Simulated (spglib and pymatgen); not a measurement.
KEu2CuS6 structure problem

Space group Fddd, origin choice 1 (No. 70); a = 8.2624 Å, b = 10.8208 Å, c = 42.6383 Å, α = β = γ = 90.00°

```json
[
 {"atom": "K", "site": "16f", "symmetry": ".2.", "x": "0.0000", "y": "0.2490", "z": "0.0000"},
 {"atom": "Eu", "site": "16g", "symmetry": "..2", "x": "0.0000", "y": "0.0000", "z": "0.4093"},
 {"atom": "Eu", "site": "16g", "symmetry": "..2", "x": "0.0000", "y": "0.0000", "z": "0.0932"},
 {"atom": "Cu", "site": "16g", "symmetry": "..2", "x": "0.0000", "y": "0.0000", "z": "0.3343"},
 {"atom": "S", "site": "32h", "symmetry": "1", "x": "0.2657", "y": "0.0015", "z": "0.1400"},
 {"atom": "S", "site": "32h", "symmetry": "1", "x": "0.0009", "y": "0.1533", "z": "0.7049"},
 {"atom": "S", "site": "32h", "symmetry": "1", "x": "0.0052", "y": "0.1576", "z": "0.1982"}
]
```

Primitive lattice vectors (Å):
```
 0.0000   5.4104  21.3192
 4.1312   0.0000  21.3192
 4.1312   5.4104   0.0000
```

Q: Compute the reciprocal basis b1, b2, b3 (a_i·b_j = 2π δ_ij).

A: rows in 1/Å:
```
-0.7605   0.5807   0.1474
 0.7605  -0.5807   0.1474
 0.7605   0.5807  -0.1474
```

Zone volume 0.2603 Å⁻³.

Q: Reduce the Γ-centred 4×4×4 Monkhorst–Pack mesh by symmetry and time reversal: how many points are left?

A: 18 of 64.

Structure: Materials Project mp-680171, relaxed with DFT. Worked out with spglib and pymatgen to 0.01 Å.
